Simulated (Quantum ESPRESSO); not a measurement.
**Habitual settings against a tight run: BaSn (P1, 4 atoms in the cell)**

Self-consistent single point.

```xyz
4
Lattice="2.6831 -6.3629 0.0000 2.6831 6.3629 0.0000 0.0000 0.0000 4.7151" Properties=species:S:1:pos:R:3 pbc="T T T"
Ba     2.6857     4.6723     1.1228
Ba     2.6797    -4.6667     3.5611
Sn     2.6814     0.9156     1.1959
Sn     2.6855    -0.9212     3.5505
```

Method: PBEsol, GBRV 1.5 ultrasoft (PBESOL) pseudopotentials (plane waves; Quantum ESPRESSO 7.5).

Base settings: ecutwfc = 40 Ry; ecutrho = 200 Ry; occupations = smearing; smearing = cold; degauss = 0.0073499 Ry; potentials = {Ba: ba_pbesol_v1.uspp.F.UPF, Sn: sn_pbesol_v1.4.uspp.F.UPF}; K_POINTS = automatic 4 4 5 1 1 1; conv_thr = 1e-10 Ry; mixing_beta = 0.7.

Tight run (finer mesh or higher cutoff; not a proven limit): ecutwfc: 40 Ry → 56 Ry; ecutrho: 200 Ry → 280 Ry; conv_thr: 1e-10 Ry → 7.3e-11 Ry; K_POINTS: automatic 4 4 5 1 1 1 → automatic 6 6 7 1 1 1. It gave Fermi level (on the code's own zero) 8.17 eV; pressure -1.77 GPa; largest force (vector length) 0.149 eV/Å.

Quick runs, as changes from the base:
- A: the base itself
- B: conv_thr: 1e-10 Ry → 7.3e-05 Ry; K_POINTS: automatic 4 4 5 1 1 1 → automatic 4 4 4 1 1 1
- C: ecutwfc: 40 Ry → 24 Ry; ecutrho: 200 Ry → 120 Ry; smearing: cold → fd; degauss: 0.0073499 Ry → 0.0147 Ry; K_POINTS: automatic 4 4 5 1 1 1 → automatic 3 3 3 1 1 1
- D: ecutwfc: 40 Ry → 24 Ry; ecutrho: 200 Ry → 120 Ry; smearing: cold → fd; degauss: 0.0073499 Ry → 0.019992 Ry; pseudopotentials: {Ba: ba_pbesol_v1.uspp.F.UPF, Sn: sn_pbesol_v1.4.uspp.F.UPF} → {Ba: ba_lda_v1.uspp.F.UPF, Sn: sn_lda_v1.4.uspp.F.UPF}; K_POINTS: automatic 4 4 5 1 1 1 → automatic 6 6 6 1 1 1 [LDA (PZ)]
- E: ecutwfc: 40 Ry → 20 Ry; ecutrho: 200 Ry → 100 Ry; K_POINTS: automatic 4 4 5 1 1 1 → automatic 4 4 4 1 1 1
- F: ecutwfc: 40 Ry → 32 Ry; ecutrho: 200 Ry → 160 Ry; pseudopotentials: {Ba: ba_pbesol_v1.uspp.F.UPF, Sn: sn_pbesol_v1.4.uspp.F.UPF} → {Ba: ba_lda_v1.uspp.F.UPF, Sn: sn_lda_v1.4.uspp.F.UPF}; K_POINTS: automatic 4 4 5 1 1 1 → automatic 2 2 2 1 1 1 [LDA (PZ)]

Energies are extrapolated to zero smearing width, which holds to low order in the width alone (under cold and Methfessel-Paxton smearing the free energy itself is taken).

Dashes: time of C, F, under 30 s; energy of D, F, another energy zero.

† marks runs with another functional, U, potentials or spin treatment: their distance from the tight run is not a convergence error alone.

The count of work is k-points × plane waves × bands × iterations; it is no time. Core times come from one kind of shared machine and are given to one figure; runs under 30 s give none.

The starting cell comes from a database of computed structures (which also holds hypothetical and non-ambient phases and stackings), without a prior relaxation at this level. Its atoms were displaced at random from the sites of space group no. 63.

| run | energy less tight (meV/atom) | pressure less tight (GPa) | largest miss in a force vector (eV/Å) | count of work / tight | core time / tight (rough) |
|---|---|---|---|---|---|
| A | 65.4 | 0.28 | 0.076 | 0.18 | 0.2 |
| B | 59.1 | 1.60 | 0.358 | 0.059 | 0.07 |
| C | 870.6 | -8.63 | 0.136 | 0.029 | – |
| D† | – | -9.74 | 0.070 | 0.20 | 0.2 |
| E | 1382.3 | -4.44 | 0.154 | 0.050 | 0.05 |
| F† | – | -3.75 | 0.238 | 0.013 | – |

Among the runs at the tight run's level, the energy misses run from 59.1 to 1382.3 meV/atom.
